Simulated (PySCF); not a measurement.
Gas-phase reaction: 2 Al(CH3)F2 + 4 H + C3H4 (propyne) = 2 AlH(CH3)2 + CF4

Energies from PySCF, thermal terms from the rigid-rotor harmonic-oscillator model, ideal gas at 1 bar. † marks an energy on the PBE0/def2-TZVP geometry and frequencies; other levels use their own. MP2 freezes the core. 6-31G* has spherical d functions here. Open shells (unrestricted): H (multiplicity 2); the rest are closed-shell singlets. Methyl groups turn as free rotors in Al(CH3)F2, AlH(CH3)2. Al(CH3)F2, AlH(CH3)2: computed as isolated molecules; such fragments, hydroxides, amides, oligomers or adducts are transient or little studied in the gas. MP2 isn't extrapolated to the basis-set limit; its ΔH°(298 K) is -260.9 kJ in def2-SVP and -231.6 kJ in def2-TZVPP. The harmonic model lacks anharmonicity and excited electronic states, which grow with temperature; levels with a mode under 35 cm⁻¹ are left out.

```
level               ΔE electronic, kJ  ΔH°(298 K), kJ  ΔS°(298 K), J/K  ΔG°(800 K), kJ
------------------  -----------------  --------------  ---------------  --------------
HF/6-31G*                        -228            -157             -441             211
HF/def2-TZVP†                    -183            -117             -442             250
MP2/def2-TZVPP†                  -297            -232             -442             136
PBE/def2-SVP                     -481            -418             -442             -51
PBE0/def2-SVP†                   -495            -430             -442             -62
PBE0/def2-TZVP                   -416            -351             -442              17
r2SCAN/def2-TZVP†                -406            -341             -442              27
ωB97M-V/def2-TZVP†               -410            -345             -442              23
```
ΔH° is lowest at PBE0/def2-SVP† and highest at HF/def2-TZVP†. No reference value is set beside these.
